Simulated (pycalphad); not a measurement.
All values are pycalphad results on the COST 507 light-alloy database (1999) (1 atm), not direct measurements. The database dates from 1999; later assessments differ in places, in temperatures and in the compounds included. Diffusion is slow at the low end, where real alloys seldom reach equilibrium.

**Question.** How does the equilibrium phase assembly of Al-49.4Zr (at.%) change on cooling from 2350 K to 510 K?

**Answer.** 
| T (K) | phases above | phases below |
|---|---|---|
| 1811.1 | LIQUID | AL3ZR2 + LIQUID |
| 1765.4 | AL3ZR2 + LIQUID | AL3ZR2 + AL4ZR5 |
| 1529.5 | AL3ZR2 + AL4ZR5 | AL3ZR2 + ALZR |
Changes were sought between steps of 40 K, so a narrower field can be missed.

Database names, with the compositions (at.%) that they take in these runs: AL3ZR2: Al 60 Zr 40; AL4ZR5: Zr 56 Al 44; ALZR: Al 50 Zr 50.
